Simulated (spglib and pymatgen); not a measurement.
Simulated powder pattern, Co Kα, λ = 1.79026 Å (kinematic, ideal powder, no thermal factors, no anomalous dispersion; the 14 strongest lines at most, above 1 %, up to 2θ = 90°):

```tsv
2θ (°)	I/Imax (%)
40.18	9.7
41.71	41
45.79	66
49.01	19
49.50	100
50.38	62
51.79	16
52.26	14
52.60	16
76.14	7.0
79.03	23
81.81	23
83.60	9.2
86.80	23
```

Question: Which structure gives this pattern?
A) ZnS, P6₃mc (No. 186), a = b = 3.8073 Å, c = 31.1424 Å, α = β = 90.00°, γ = 120.00°
B) ZnS, P3m1 (No. 156), a = b = 3.8087 Å, c = 43.5887 Å, α = β = 90.00°, γ = 120.00°
C) Nb5Si3, P6₃/mcm (No. 193), a = b = 7.5833 Å, c = 5.3064 Å, α = β = 90.00°, γ = 120.00°
D) NbZn2, P6₃/mmc (No. 194), a = b = 5.0284 Å, c = 16.2602 Å, α = β = 90.00°, γ = 120.00°

Answer: D, NbZn2, P6₃/mmc (No. 194), a = b = 5.0284 Å, c = 16.2602 Å, α = β = 90.00°, γ = 120.00°

Other candidates: ZnS, DFT-relaxed, Materials Project mp-561258; ZnS, DFT-relaxed, Materials Project mp-556815; Nb5Si3, DFT-relaxed, Materials Project mp-567871.

The structure is the DFT-relaxed one (GGA, GGA+U or r2SCAN) of Materials Project entry mp-30798. By spglib and pymatgen, symprec 0.01 Å.
